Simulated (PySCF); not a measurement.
Gas-phase reaction: 4 InCl2 + 2 HCl = InH2Cl + 3 InCl3

Energies from PySCF, thermal terms from the rigid-rotor harmonic-oscillator model, ideal gas at 1 bar. † marks an energy on the PBE0/def2-TZVP geometry and frequencies; other levels use their own. Open shells (unrestricted): InCl2 (multiplicity 2); the rest are closed-shell singlets. In: scalar-relativistic def2 core potential, no spin-orbit coupling. InCl2, InH2Cl: computed as isolated molecules; such fragments, hydroxides, amides, oligomers or adducts are transient or little studied in the gas. The harmonic model lacks anharmonicity and excited electronic states, which grow with temperature; levels with a mode under 35 cm⁻¹ are left out. Soft modes under 120 cm⁻¹ make the harmonic entropy rough for InCl2, InCl3.

ΔH° and ΔS° at 298 K: BLYP/def2-TZVP† -278 kJ, -331 J/K; M06-2X/def2-TZVP† -376 kJ, -331 J/K; PBE/def2-SVP -332 kJ, -332 J/K; PBE/def2-TZVP† -331 kJ, -331 J/K; PBE0/def2-TZVP -369 kJ, -331 J/K.

Question: With the heat capacities included, give log10 K (1 bar) at 500, 800, 1000, 1200, 1600 K from BLYP/def2-TZVP†, M06-2X/def2-TZVP†, PBE/def2-SVP, PBE/def2-TZVP†, PBE0/def2-TZVP.

Answer: 
| T (K) | BLYP/def2-TZVP† | M06-2X/def2-TZVP† | PBE/def2-SVP | PBE/def2-TZVP† | PBE0/def2-TZVP |
|---|---|---|---|---|---|
| 500 | 11.8 | 22.1 | 17.4 | 17.4 | 21.3 |
| 800 | 1.1 | 7.6 | 4.7 | 4.6 | 7.1 |
| 1000 | -2.3 | 2.8 | 0.5 | 0.5 | 2.4 |
| 1200 | -4.6 | -0.3 | -2.2 | -2.2 | -0.6 |
| 1600 | -7.3 | -4.1 | -5.6 | -5.6 | -4.3 |
